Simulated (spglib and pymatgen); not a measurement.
```
CELL_PARAMETERS angstrom
      5.18140     0.00000     0.00000
      0.00000     5.55904     0.00000
     -5.17556     0.00000     7.42596
ATOMIC_POSITIONS crystal
  Er 0.23051 0.42410 0.75117
  Er 0.76949 0.57590 0.24883
  Er 0.76949 0.92410 0.74883
  Er 0.23051 0.07590 0.25117
  Ni 0.50000 0.50000 0.50000
  Ni 0.50000 0.00000 0.00000
  Ni 0.00000 0.50000 0.00000
  Ni 0.00000 0.00000 0.50000
  O  0.35299 0.03550 0.74499
  O  0.64701 0.96450 0.25501
  O  0.64701 0.53550 0.75501
  O  0.35299 0.46450 0.24499
  O  0.74939 0.18869 0.55168
  O  0.25061 0.81131 0.44832
  O  0.25061 0.68869 0.94832
  O  0.74939 0.31131 0.05168
  O  0.13031 0.29835 0.44346
  O  0.86969 0.70165 0.55654
  O  0.86969 0.79835 0.05654
  O  0.13031 0.20165 0.94346
```

Task: Give the reciprocal lattice vectors (with 2π) and the volume of the Brillouin zone.

Result: rows in 1/Å:
```
1.2126  0.0000  0.8452
0.0000  1.1303  0.0000
0.0000  0.0000  0.8461
```

Zone volume 1.160 Å⁻³.

Task: How many irreducible k-points remain of a Γ-centred 5×4×3 mesh, with time reversal?

Result: 24 of 60.

Coordinates from mp-1189736 of the Materials Project (computed, not measured). By spglib and pymatgen, symprec 0.01 Å.
